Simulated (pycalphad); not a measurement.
# Freezing of Al-Zn-Sn alloys with rising Zn

Source of the numbers: pycalphad with the COST 507 light-alloy database (1999); pressure 1 atm. The data set is of 1999 and partly superseded. Amounts are mole fractions of atoms.

Scheil-Gulliver runs (no diffusion in the solid, steps of 2 K) beside full equilibrium.

| alloy | liquidus (°C) | Scheil, half solid (°C) | Scheil, 80 % solid (°C) | Scheil, invariant end (°C) | liquid left at that end | equilibrium solidus (°C) |
|---|---|---|---|---|---|---|
| Al-0.43Zn-7.2Sn (at.%) | ___ | ___ | ___ | 197 | ___ | ___ |
| Al-0.87Zn-7.2Sn (at.%) | 621 | 601 | 577 | 197 | 0.03 | 223 |
| Al-1.3Zn-7.2Sn (at.%) | 620 | 599 | 573 | 197 | 0.05 | 220 |
| Al-3.48Zn-7.2Sn (at.%) | 613 | 589 | 550 | 197 | 0.08 | 206 |

Problem. Some entries are withheld; supply them.

Solution. 
- Al-0.43Zn-7.2Sn (at.%), liquidus (°C): 623
- Al-0.43Zn-7.2Sn (at.%), Scheil, half solid (°C): 603
- Al-0.43Zn-7.2Sn (at.%), Scheil, 80 % solid (°C): 582
- Al-0.43Zn-7.2Sn (at.%), liquid left at that end: 0.01
- Al-0.43Zn-7.2Sn (at.%), equilibrium solidus (°C): 226
